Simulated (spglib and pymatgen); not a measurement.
Ho$_{5}$CoBi$_{2}$: one structure

Space group Pnma (No. 62); a = 12.315 Å, b = 8.763 Å, c = 7.999 Å, α = 90.00°, β = 90.00°, γ = 90.00°

| atom | site | symmetry | x | y | z |
|---|---|---|---|---|---|
| Ho | 4c | .m. | 0.1991 | 0.2500 | 0.8466 |
| Ho | 4c | .m. | 0.3130 | 0.2500 | 0.3838 |
| Ho | 8d | 1 | 0.0635 | 0.0371 | 0.1739 |
| Ho | 4c | .m. | 0.0022 | 0.7500 | 0.4464 |
| Co | 4c | .m. | 0.0079 | 0.7500 | 0.0645 |
| Bi | 8d | 1 | 0.3269 | 0.0091 | 0.0692 |

### Question
List the strongest reflections for Cu Kα radiation (λ = 1.54184 Å).

### Answer
Simulated powder pattern, Cu Kα, λ = 1.54184 Å (kinematic, ideal powder, no thermal factors, no anomalous dispersion; the 30 strongest lines at most, above 1 %, up to 2θ = 90°):

```csv
2θ (°),I/Imax (%),hkl
27.36,12,(221)
31.13,52,(401)
31.14,95,(122)
31.22,14,(302)
31.90,100,(321)
32.64,9.8,(031)
33.65,39,(222)
34.41,21,(103)
35.64,13,(420)
36.73,15,(203)
38.19,9.7,(213)
41.21,34,(040)
43.65,14,(521)
44.12,6.5,(600)
44.98,11,(403)
49.94,9.2,(602)
50.40,6.0,(621)
52.53,17,(441)
54.74,6.5,(143)+(404)
54.90,5.7,(523)
56.37,8.3,(243)
61.33,13,(722)+(801)
61.95,6.4,(640)
62.63,8.4,(443)
63.58,9.3,(524)
63.75,10,(225)
66.68,6.1,(642)
68.86,7.6,(162)
69.29,9.6,(361)
76.23,6.3,(226)+(615)
```

The structure is the DFT-relaxed one (GGA, GGA+U or r2SCAN) of Materials Project entry mp-1212341. (spglib and pymatgen; tolerance 0.01 Å.)
